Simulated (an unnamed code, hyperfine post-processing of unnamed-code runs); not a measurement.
# Fermi-contact shifts in LiMgCoF6, part 2 of 2

Wanted: contact shifts and dipolar anisotropies of 7Li, 19F and 25Mg in paramagnetic LiMgCoF6 at 320 K.

DFT, PBEsol+U, plane-wave PAW, default files, collinear spin, scalar-relativistic.

So far. Step 2 (Saturated spin state): Spin density in the ac plane at fractional y = 0.000, with atoms of Co and Mg and Li within 0.2 Å of it.

## Step 3: Reversing single moments

Above the ordering point the moments are not free: their couplings set the Weiss constant, which scales every shift. Reversing one ion measures these couplings, and shows at once how much of each shift that ion sends.

input.yaml

```yaml
crystal:
  lattice:
    - [4.660472, 0.0, 0.0]
    - [0.0, 4.660472, 0.0]
    - [0.0, 0.0, 9.218354]
  atoms:
    - { symbol: Co, position: [0.0, 0.0, 0.9998374757], spin: -3.1 }
    - { symbol: Co, position: [0.5, 0.5, 0.4998374757], spin: 3.1 }
    - { symbol: Mg, position: [0.0, 0.0, 0.3329448336] }
    - { symbol: Mg, position: [0.5, 0.5, 0.8329448336] }
    - { symbol: F, position: [0.7118776114, 0.7118776114, 0.9944905022] }
    - { symbol: F, position: [0.2881223886, 0.2881223886, 0.9944905022] }
    - { symbol: F, position: [0.7881223886, 0.2118776114, 0.4944905022] }
    - { symbol: F, position: [0.2118776114, 0.7881223886, 0.4944905022] }
    - { symbol: F, position: [0.3022873116, 0.3022873116, 0.341799843] }
    - { symbol: F, position: [0.6977126884, 0.6977126884, 0.341799843] }
    - { symbol: F, position: [0.1977126884, 0.8022873116, 0.841799843] }
    - { symbol: F, position: [0.8022873116, 0.1977126884, 0.841799843] }
    - { symbol: F, position: [0.691052745, 0.691052745, 0.6615711697] }
    - { symbol: F, position: [0.308947255, 0.308947255, 0.6615711697] }
    - { symbol: F, position: [0.808947255, 0.191052745, 0.1615711697] }
    - { symbol: F, position: [0.191052745, 0.808947255, 0.1615711697] }
    - { symbol: Li, position: [0.0, 0.0, 0.6714946608] }
    - { symbol: Li, position: [0.5, 0.5, 0.1714946608] }
magnetization:
  spin_polarized: true
kpoints:
  mp_grid: { grid: [5, 5, 3] }
scf:
  lower_state_search: "off"
  occupations: { method: fermi_dirac, width: 0.02 }
hamiltonian:
  xc: pbesol
  hubbard: [{ species: Co, l: d, u_eff: 3.3 }]
output:
  efg:
    contact_densities: true
    quadrupole_moments_barn: { Co: 0.42, Mg: 0.1994, Li: -0.0401 }
  forces: false
```

Run with:

```bash
dft run input.yaml --threads 4 --pin off --max-ram 16384MiB --backend cpu --events-out ev --progress --plain --runs-dir out
```

What it wrote:

```text
[a pick of lines, long numbers rounded; other set-up, energy and force rows are left out]
[...]
atom   1  Co V_zz =   +22.316464   η = 0.1165   by run symmetry: allowed   C_q = +226.6361 MHz
[...]
atom   2  Co V_zz =   +22.316436   η = 0.1165   by run symmetry: allowed   C_q = +226.6358 MHz
[...]
atom   3  Mg V_zz =    +0.695373   η = 0.5270   by run symmetry: allowed   C_q = +3.3527 MHz
[...]
atom   4  Mg V_zz =    +0.695374   η = 0.5270   by run symmetry: allowed   C_q = +3.3527 MHz
[...]
atom   5  F  V_zz =    +9.361490   η = 0.4172   by run symmetry: allowed
[...]
atom   6  F  V_zz =    +9.361490   η = 0.4172   by run symmetry: allowed
[...]
atom   7  F  V_zz =    +9.361527   η = 0.4172   by run symmetry: allowed
[...]
atom   8  F  V_zz =    +9.361527   η = 0.4172   by run symmetry: allowed
[...]
atom   9  F  V_zz =    +8.325914   η = 0.3272   by run symmetry: allowed
[...]
atom  10  F  V_zz =    +8.325914   η = 0.3272   by run symmetry: allowed
[...]
atom  11  F  V_zz =    +8.325872   η = 0.3272   by run symmetry: allowed
[...]
atom  12  F  V_zz =    +8.325872   η = 0.3272   by run symmetry: allowed
[...]
atom  13  F  V_zz =    +7.339202   η = 0.4752   by run symmetry: allowed
[...]
atom  14  F  V_zz =    +7.339202   η = 0.4752   by run symmetry: allowed
[...]
atom  15  F  V_zz =    +7.339158   η = 0.4753   by run symmetry: allowed
[...]
atom  16  F  V_zz =    +7.339158   η = 0.4753   by run symmetry: allowed
[...]
atom  17  Li V_zz =    -0.060111   η = 0.1243   by run symmetry: allowed   C_q = +0.0583 MHz
[...]
atom  18  Li V_zz =    -0.060111   η = 0.1243   by run symmetry: allowed   C_q = +0.0583 MHz
[...]
Occupation matrices written to <dir>
```

The job ended after 29 s (4 threads of Arm Neoverse V1, shared host; peak memory 1.1 GiB).

The parallel state has -24032.3245 eV at zero smearing. Each flip reverses one ion with all its periodic images. It gives an energy and, by half the change of the contact field, the share of that set of ions in each shift at 320 K (ppm; atoms of one site can get unlike shares):

```
atom reversed  energy (eV)  change (meV)         Li        F(1)         F(2)         F(3)           Mg
          Co1  -24032.3267          -2.1  -62 / 246  68 / 16100  223 / 14700  267 / 13600  -558 / 2160
```

In mean-field theory Θ = ΔE (S + 1) / (6 S k_B): Θ = -6 K. Couplings between an ion and its own images are missing, and in this cell images lie no farther than 1.2 times the shortest distance between magnetic ions, so couplings that may matter are lost and this Θ is not relied on. Θ = 0 is used for the shifts.

## Step 4: Cost against result

Spin transfer to the ligands hangs on how far the functional delocalises the open shell, so other levels show how much the fields depend on it.

Contact fields (T) with all moments parallel; times on 4 threads of Arm Neoverse V1, shared host. Each level takes the cutoff that its files ask for.

```
              level  moment (μB)  time      Li  F(1)  F(2)  F(3)     Mg
PBEsol +U Co 3.3 eV         8.00  24 s  0.0440  3.84  3.56  3.30  0.381
  PBEsol +U Co 5 eV         8.00  20 s  0.0434  3.70  3.40  3.14  0.381
             r2SCAN         8.00  47 s  0.0232  5.11  4.38  4.20  0.263
```

## Step 5: From fields to shifts

The shift is δ = B · g μB (S + 1) / (3 k_B (T − Θ)) with g = 2; at 320 K and Θ = 0 K one tesla gives 4198 ppm. The anisotropy is a sum over point dipoles on the Co ions, scaled alike; on atoms bound to Co, spin in their own p shell adds an anisotropy that this leaves out.

```
site  nucleus  δ_iso (ppm)  reduced anisotropy (ppm)  asymmetry
  Li      7Li          185                       574       0.00
F(1)      19F        16100                      4230       0.23
F(2)      19F        15000                      4130       0.03
F(3)      19F        13800                      4170       0.03
  Mg     25Mg         1600                       493       0.00
```

The reduced anisotropy is δ_zz − δ_iso, with zz the principal value farthest from δ_iso. The Weiss constant adds its own doubt: exchange couplings from semilocal functionals with a U can miss even their sign, and a Θ lower by 100 K would lower every shift by 24 %.

## Step 6: Results

- spin of Co: 2.00
- Weiss constant, mean field (rough, not used): -6 K
- 7Li contact shift at 320 K, Θ = 0 K: 185 ppm
- 19F contact shift at 320 K, Θ = 0 K: 16100, 15000, 13800 ppm
- 25Mg contact shift at 320 K, Θ = 0 K: 1600 ppm

**Reading.** At 320 K the Co moments shift 7Li on Li by 185 ppm, 19F on F(1) by 16100 ppm, 19F on F(2) by 15000 ppm, 19F on F(3) by 13800 ppm and 25Mg on Mg by 1600 ppm, scaled with a pure Curie law. No measured Weiss constant is at hand, and the one from single flips is too rough to scale with, so the shifts are given for a pure Curie law; each 30 K of Θ would move them by about 9 %. Over the levels shown that keep the moment, the field at Li runs from 0.0232 T (r2SCAN) to 0.0440 T (PBEsol +U Co 3.3 eV). 1 further run of this session (trial settings, or flips that did not finish) is not shown. All this holds only well above the ordering temperature and the strongest exchange, neither of which is computed. The orbital (chemical) shift and the pseudocontact shift from g anisotropy are not included. The moment is taken as spin only; Co in this state can carry an orbital part, which raises the real effective moment. For anions bound to the magnetic ion the point-dipole anisotropy lacks the spin in their own p orbitals, and their lines are broad and relax fast. On F(1), F(2) and F(3) total and valence fields differ by over a quarter of the total (by up to 0.58 times the total); that core part hangs on the functional and on the program's treatment of the cores, and where it exceeds the total neither size nor sign of the shift is settled. The dipole sum is for a spherical crystallite; bulk susceptibility, which broadens real lines, and quadrupolar couplings are left out.

[Logs are printed without paths, hosts, clocks, repeated set-up lines and the standing remarks that a program may print on its own settings, such as how far it seeks lower states.]

[Hosts, paths, dates, database ids (printed as entryN), source tags and the programs' standing remarks are cut or masked in the printed files.]
